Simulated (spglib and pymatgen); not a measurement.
Nd$_{3}$Tm: one structure

```yaml
crystal:
  lattice:
    - [7.41409, 0.00000, 0.00000]
    - [-3.70704, 6.42079, 0.00000]
    - [0.00000, 0.00000, 5.84123]
  atoms:
    - { symbol: Nd, position: [0.33701, 0.16851, 0.75000] }
    - { symbol: Nd, position: [0.66299, 0.83149, 0.25000] }
    - { symbol: Nd, position: [0.16851, 0.33701, 0.25000] }
    - { symbol: Nd, position: [0.83149, 0.66299, 0.75000] }
    - { symbol: Nd, position: [0.83149, 0.16851, 0.75000] }
    - { symbol: Nd, position: [0.16851, 0.83149, 0.25000] }
    - { symbol: Tm, position: [0.66667, 0.33333, 0.25000] }
    - { symbol: Tm, position: [0.33333, 0.66667, 0.75000] }
```

Give the reciprocal lattice vectors (with 2π) and the volume of the Brillouin zone.

rows in 1/Å:
```
0.8475  0.4893  0.0000
0.0000  0.9786  0.0000
0.0000  0.0000  1.0757
```

Zone volume 0.8920 Å⁻³.

Reduce the Γ-centred 12×12×8 Monkhorst–Pack mesh by symmetry and time reversal: how many points are left?

95 of 1152.

Structure: Materials Project mp-1186286, relaxed with DFT. Worked out with spglib and pymatgen to 0.01 Å.
